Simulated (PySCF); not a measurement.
Gas-phase reaction: 2 SiO(OH)2 + i-Si4H10 → 6 H2SiO + 2 H

Method: PySCF energies plus ideal-gas RRHO corrections (1 bar). † marks an energy on the PBE0/def2-TZVP geometry and frequencies. MP2 freezes the core. Open shells (unrestricted): H (multiplicity 2); the rest are closed-shell singlets. B3LYP is the form with VWN-RPA correlation. SiO(OH)2, H2SiO: computed as isolated molecules; such fragments, hydroxides, amides, oligomers or adducts are transient or little studied in the gas. MP2 isn't extrapolated to the basis-set limit; its ΔH°(298 K) is 1230.2 kJ in def2-SVP and 1252.9 kJ in def2-TZVPP. The harmonic model lacks anharmonicity and excited electronic states, which grow with temperature; levels with a mode under 35 cm⁻¹ are left out. Internal rotation in SiO(OH)2, i-Si4H10 is treated as a harmonic vibration of one conformer, which makes the entropy rough.

ΔH° and ΔS° at 298 K: B3LYP/def2-TZVP† 1230 kJ, 647 J/K; M06-2X/def2-TZVP† 1346 kJ, 647 J/K; MP2/def2-SVP† 1230 kJ, 647 J/K.

### Question
With the heat capacities included, give log10 K (1 bar) at 500, 600, 1000, 1600, 2500 K from B3LYP/def2-TZVP†, M06-2X/def2-TZVP†, MP2/def2-SVP†.

### Answer
| T (K) | B3LYP/def2-TZVP† | M06-2X/def2-TZVP† | MP2/def2-SVP† |
|---|---|---|---|
| 500 | -94.7 | -106.9 | -94.8 |
| 600 | -73.4 | -83.6 | -73.5 |
| 1000 | -31.1 | -37.2 | -31.1 |
| 1600 | -7.6 | -11.4 | -7.6 |
| 2500 | 6.1 | 3.7 | 6.1 |
